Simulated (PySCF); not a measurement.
Gas-phase reaction: 2 C3H6 (cyclic) + 4 CH2FCF3 = 3 C2F4 + 4 C2H5F

Energies from PySCF (xtb for GFN2), thermal terms from the rigid-rotor harmonic-oscillator model, ideal gas at 1 bar. † marks an energy on the PBE0/def2-TZVP geometry and frequencies; other levels use their own. All species are closed-shell singlets.

LDA/def2-TZVP† gives ΔH°(298 K) = 418 kJ.

What do BLYP/def2-TZVP†, PBE0/def2-TZVP, GFN2-xTB give?

BLYP/def2-TZVP†: 271 kJ; PBE0/def2-TZVP: 405 kJ; GFN2-xTB: 252 kJ. For scale, ΔH°(298 K) is 418 kJ at this level, 422 kJ at ωB97M-V/def2-TZVP†, and runs from 252 to 498 kJ over the 20 levels computed.
